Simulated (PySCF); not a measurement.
C₂H₆As, SMILES C[As]C, multiplicity 2.

Geometry: B3LYP-D3(BJ)/def2-SVP. The isomer is the one that the SMILES or the coordinates give; other isomers of the formula were not compared.

Two levels are set side by side: PBE/def2-TZVPD (PySCF) and M06-2X/def2-TZVPD (PySCF). Same geometry, gas phase. Differences are taken from unrounded values.

```csv
quantity,PBE
α-spin orbital gap (eV),4.30
β-spin orbital gap (eV),2.92
dipole moment (D),1.12
mean polarisability (bohr³),62.2
```

### Question
These are the PBE values. What does M06-2X give? (The exact figures need the calculation; the answer reports its results.)

### Answer

| quantity | M06-2X | PBE minus M06-2X |
|---|---|---|
| α-spin orbital gap (eV) | 7.39 | -3.09 |
| β-spin orbital gap (eV) | 6.84 | -3.91 |
| dipole moment (D) | 1.12 | 0.00 |
| mean polarisability (bohr³) | 59.9 | 2.3 |

Loosely held outer electrons make PBE densities more polarisable. Differences between two approximate levels are no errors against the true value.

Rough cost on one machine, each run with all the roots and properties that it gave: M06-2X against PBE within a factor of 2.
